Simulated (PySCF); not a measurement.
Level of theory: PBE0-D4/def2-TZVP // PBE0-D4/def2-SVP (PySCF 2.14.0). Gas-phase values, no solvent. One relaxed conformer stands for a flexible species; it need not be the lowest. Excitations are Tamm–Dancoff values on a coarser integration grid. The basis has no diffuse functions, so Rydberg states are missing or too high.

Reference species (SMILES): `c1cc(O)ncc1` (H–O–C–N torsion 0°) (neutral, multiplicity 1).

```yaml
T1 excitation (TDA): 3.94 eV
HOMO–LUMO gap: 6.11 eV
S1–T1 gap (TDA): 1.36 eV
```

Changed species: `O=c1cccc[nH]1`.

**Question.** Give the shifts of the T1 excitation (TDA), HOMO–LUMO gap and S1–T1 gap (TDA).

**Answer.** the T1 excitation (TDA) falls by 0.98 eV, to 2.96 eV; the HOMO–LUMO gap drops by 0.93 eV, to 5.18 eV; the S1–T1 gap (TDA) rises by 0.36 eV, to 1.72 eV.
